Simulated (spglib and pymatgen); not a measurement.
# Mn$_{3}$TeP$_{2}$Pb$_{3}$O$_{14}$: one structure

Given:

```yaml
crystal:
  lattice:
    - [8.50593, 0.00000, 0.00000]
    - [-4.25296, 7.36635, 0.00000]
    - [0.00000, 0.00000, 5.32902]
  atoms:
    - { symbol: Mn, position: [0.74811, 0.74811, 0.00000] }
    - { symbol: Mn, position: [0.25189, 0.00000, 0.00000] }
    - { symbol: Mn, position: [0.00000, 0.25189, 0.00000] }
    - { symbol: Te, position: [0.00000, 0.00000, 0.50000] }
    - { symbol: P, position: [0.66667, 0.33333, 0.94112] }
    - { symbol: P, position: [0.33333, 0.66667, 0.05888] }
    - { symbol: Pb, position: [0.59950, 0.00000, 0.50000] }
    - { symbol: Pb, position: [0.00000, 0.59950, 0.50000] }
    - { symbol: Pb, position: [0.40050, 0.40050, 0.50000] }
    - { symbol: O, position: [0.66667, 0.33333, 0.22667] }
    - { symbol: O, position: [0.33333, 0.66667, 0.77333] }
    - { symbol: O, position: [0.26160, 0.78782, 0.16890] }
    - { symbol: O, position: [0.21218, 0.47378, 0.16890] }
    - { symbol: O, position: [0.52622, 0.73840, 0.16890] }
    - { symbol: O, position: [0.78782, 0.26160, 0.83110] }
    - { symbol: O, position: [0.47378, 0.21218, 0.83110] }
    - { symbol: O, position: [0.73840, 0.52622, 0.83110] }
    - { symbol: O, position: [0.91130, 0.78659, 0.29330] }
    - { symbol: O, position: [0.21341, 0.12471, 0.29330] }
    - { symbol: O, position: [0.87529, 0.08870, 0.29330] }
    - { symbol: O, position: [0.78659, 0.91130, 0.70670] }
    - { symbol: O, position: [0.12471, 0.21341, 0.70670] }
    - { symbol: O, position: [0.08870, 0.87529, 0.70670] }
```

Determine the space group and list the independent atoms.

Trigonal, point group 32, Pearson symbol hP23; the primitive cell holds 23 atoms. Sites, in one of the equivalent choices of origin:

Space group P321 (No. 150); a = 8.506 Å, b = 8.506 Å, c = 5.329 Å, α = 90.00°, β = 90.00°, γ = 120.00°

```csv
atom,site,symmetry,x,y,z
Mn,3e,.2.,0.0000,0.2519,0.0000
Te,1b,32.,0.0000,0.0000,0.5000
P,2d,3..,0.3333,0.6667,0.0589
Pb,3f,.2.,0.4005,0.4005,0.5000
O,2d,3..,0.6667,0.3333,0.2267
O,6g,1,0.2122,0.4738,0.1689
O,6g,1,0.2134,0.1247,0.2933
```

Coordinates from mp-1192249 of the Materials Project (computed, not measured). By spglib and pymatgen, symprec 0.01 Å.
